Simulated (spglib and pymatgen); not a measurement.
Simulated powder pattern, Cu Kα1, λ = 1.54056 Å (kinematic, ideal powder, no thermal factors, no anomalous dispersion; the 14 strongest lines at most, above 1 %, up to 2θ = 90°):

| 2θ (°) | I/Imax (%) |
|---|---|
| 16.59 | 39 |
| 23.54 | 12 |
| 27.68 | 19 |
| 28.94 | 67 |
| 36.64 | 83 |
| 41.38 | 25 |
| 44.02 | 94 |
| 48.16 | 100 |
| 62.67 | 12 |
| 67.28 | 17 |
| 72.36 | 25 |
| 75.46 | 17 |
| 77.30 | 19 |
| 89.92 | 12 |

**Question.** To which candidate does the pattern belong?
(A) Zr6Be15Ni8, Fm-3m (No. 225), a = b = c = 11.0184 Å, α = β = γ = 90.00°
(B) Be15(Nb3Ni4)2, Fm-3m (No. 225), a = b = c = 10.6805 Å, α = β = γ = 90.00°
(C) Nb4NiP, P4/mcc (No. 124), a = b = 6.1643 Å, c = 4.9912 Å, α = β = γ = 90.00°
(D) Nb3NiSe6, P6₃22 (No. 182), a = b = 6.0648 Å, c = 12.5940 Å, α = β = 90.00°, γ = 120.00°

**Answer.** B, Be15(Nb3Ni4)2, Fm-3m (No. 225), a = b = c = 10.6805 Å, α = β = γ = 90.00°

Other candidates: Nb4NiP, DFT-relaxed, Materials Project mp-1103609; Nb3NiSe6, DFT-relaxed, Materials Project mp-1188620; Zr6Be15Ni8, DFT-relaxed, Materials Project mp-1207425.

Structure: Materials Project mp-1214229, relaxed with DFT. Worked out with spglib and pymatgen to 0.01 Å.
